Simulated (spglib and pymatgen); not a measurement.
Simulated powder pattern, Cu Kα, λ = 1.54184 Å (kinematic, ideal powder, no thermal factors, no anomalous dispersion; the 14 strongest lines at most, above 1 %, up to 2θ = 90°):

```tsv
2θ (°)	I/Imax (%)
9.82	100
17.09	54
26.38	59
29.13	95
29.62	35
34.58	45
34.77	40
35.19	74
35.47	98
38.22	57
47.79	36
47.88	79
50.31	64
52.62	44
```

Task: Which structure gives this pattern?
A. K3LiSi4, Pnma (No. 62), a = 7.6738 Å, b = 9.7898 Å, c = 12.2952 Å, α = β = γ = 90.00°
B. Na5SiAs3, P2₁/c (No. 14), a = 8.1442 Å, b = 7.4750 Å, c = 15.6041 Å, α = γ = 90.00°, β = 121.13°
C. Na(LiSi2)3, Pnma (No. 62), a = 18.0059 Å, b = 3.7997 Å, c = 10.3201 Å, α = β = γ = 90.00°
D. Na2Si2O5, Pbcn (No. 60), a = 6.3877 Å, b = 4.8743 Å, c = 15.4271 Å, α = β = γ = 90.00°

Result: C, Na(LiSi2)3, Pnma (No. 62), a = 18.0059 Å, b = 3.7997 Å, c = 10.3201 Å, α = β = γ = 90.00°

Other candidates: K3LiSi4, DFT-relaxed, Materials Project mp-28316; Na2Si2O5, DFT-relaxed, Materials Project mp-16970; Na5SiAs3, DFT-relaxed, Materials Project mp-18139.

Coordinates from mp-28612 of the Materials Project (computed, not measured). Worked out with spglib and pymatgen to 0.01 Å.
